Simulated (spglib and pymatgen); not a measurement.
# PrSiI: one structure

PrSiI: trigonal, a = 4.2133 Å, b = 4.2133 Å, c = 11.9884 Å, α = 90.00°, β = 90.00°, γ = 120.00°.

Compute d for (3 3 -1) and (103) and their interplanar angle.

d(3 3 -1) = 0.701 Å, d(103) = 2.695 Å, angle between normals 53.2°; both lie in the zone [9 -10 -3].

Compute d for (3 1 -2) and (2 -2 3) and their interplanar angle.

d(3 1 -2) = 0.998 Å, d(2 -2 3) = 1.660 Å, angle between normals 79.7°; both lie in the zone [-1 -13 -8].

Give the spacings of the planes (1 -1 1) and (-2 1 3) and the angle between them.

d(1 -1 1) = 3.491 Å, d(-2 1 3) = 1.864 Å, angle between normals 126.7°; both lie in the zone [-4 -5 -1].

Coordinates from mp-1206235 of the Materials Project (computed, not measured). (spglib and pymatgen; tolerance 0.01 Å.)
